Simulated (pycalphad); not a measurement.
An equivalent pycalphad script:

```python
from pycalphad import Database, equilibrium, calculate, variables as v
import numpy as np
db = Database('COST507.tdb')
comps = ['CU', 'AL', 'VA']
phases = ['ALCU_DELTA', 'ALCU_EPSILON', 'ALCU_ETA', 'ALCU_PRIME', 'ALCU_THETA', 'ALCU_ZETA', 'BCC_A2', 'FCC_A1', 'GAMMA_D83', 'GAMMA_H', 'LIQUID']
eq = equilibrium(db, comps, phases, {v.X('AL'): 0.65, v.T: np.arange(2050, 499, -40), v.P: 101325, v.N: 1}, output=['HM', 'SM'])
```

CALPHAD calculation (pycalphad, COST 507 light-alloy database (1999)), 1 atm. These are 1990s assessments: newer ones move some temperatures and phases. Amounts are mole fractions of atoms.

Results at three of the temperatures:

```
T = 1890.00 K, P = 101325 Pa, N = 1 mol of atoms
G = -139084 J/mol, H = 45917 J/mol, S = 97.88 J/(mol K)  (SER reference)
chemical potentials (J/mol): Cu -159640, Al -128015
phase             fraction      x(Cu)      x(Al)
LIQUID              1.0000     0.3500     0.6500
```

```
T = 1650.00 K, P = 101325 Pa, N = 1 mol of atoms
G = -116084 J/mol, H = 38492 J/mol, S = 93.68 J/(mol K)  (SER reference)
chemical potentials (J/mol): Cu -136493, Al -105095
phase             fraction      x(Cu)      x(Al)
LIQUID              1.0000     0.3500     0.6500
```

```
T = 650.00 K, P = 101325 Pa, N = 1 mol of atoms
G = -38294 J/mol, H = -6948 J/mol, S = 48.23 J/(mol K)  (SER reference)
chemical potentials (J/mol): Cu -59503, Al -26874
phase             fraction      x(Cu)      x(Al)
ALCU_THETA          0.8983     0.3329     0.6671
ALCU_ETA            0.1017     0.5007     0.4993
```

Changes of the phase set, refined by bisection:

```
T (K)           phases above           phases below
-----  ---------------------  ---------------------
904.6                 LIQUID  ALCU_EPSILON + LIQUID
898.1  ALCU_EPSILON + LIQUID      ALCU_ETA + LIQUID
869.0      ALCU_ETA + LIQUID  ALCU_ETA + ALCU_THETA
```

Database names, with the compositions (at.%) that they take in these runs: ALCU_ETA: Cu 50 Al 49; ALCU_THETA: Al 67 Cu 33.
